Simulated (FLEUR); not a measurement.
**Converging the k-point mesh: NaH (Fm-3m, 2 atoms in the cell)**

```
NaH
1.0
    0.00000     2.42780     2.42780
    2.42780     0.00000     2.42780
    2.42780     2.42780     0.00000
Na H
1 1
Direct
  0.00000   0.00000   0.00000
  0.50000   0.50000   0.50000
```

Level of theory: PBE, all-electron FLAPW (FLEUR), scalar-relativistic valence.

Base settings: Kmax = 4.5 1/bohr; GmaxXC = 22.5 1/bohr; xcFunctional = pbe; jspins = 1; l_soc = F; mode = hist; fermiSmearingEnergy = 0.00036749 Htr; mesh (inpgen div1-3) = 4 4 4; inpgen gamma flag = true; Gmax = 22.5 1/bohr.

Moved along: kpt_gamma.

Only quantities that move along the ladder and can be compared are tabulated.

Core times come from one kind of shared machine, to one figure; runs under 30 s give none.

The starting cell has typed, rounded lattice constants, without a prior relaxation at this level. Its lattice was rescaled by up to half a per cent. Values depend on the basis (sphere radii, cutoffs, local orbitals), which need not be converged.

| kpt_div | free energy less the last step's (meV/atom) | gap on the mesh (eV) | core time / last (rough) |
|---|---|---|---|
| 2 2 2 | 167.72 | 3.784 | – |
| 3 3 3 | -7.21 | 5.808 | 0.1 |
| 4 4 4 | -0.01 | 3.740 | 0.1 |
| 5 5 5 | 0.09 | 4.579 | 0.1 |
| 6 6 6 | -0.01 | 3.784 | 0.1 |
| 7 7 7 | 0.00 | 4.213 | 0.1 |
| 8 8 8 | 0.00 | 3.739 | 0.1 |
| 9 9 9 | 0.00 | 4.040 | 0.1 |
| 10 10 10 | 0.00 | 3.757 | 0.2 |
| 11 11 11 | 0.00 | 3.938 | 0.2 |
| 12 12 12 | 0.00 | 3.739 | 0.2 |
| 14 14 14 | 0.00 | 3.748 | 0.4 |
| 15 15 15 | 0.00 | 3.848 | 0.3 |
| 17 17 17 | 0.00 | 3.830 | 0.5 |
| 19 19 19 | 0.00 | 3.808 | 0.7 |
| 21 21 21 | 0.00 | 3.798 | 0.7 |
| 23 23 23 | 0.00 | 3.786 | 1 |
| 25 25 25 | 0.00 | 3.781 | 1 |

Coarsest kpt_div that holds the free energy within 2 meV/atom of the last step, with all finer ones: 4 4 4, at about 0.1 of the last step's time; the step before is off by 7.2 meV/atom.

The gap on the mesh jumps up and down from mesh to mesh; it is no smooth measure of convergence.
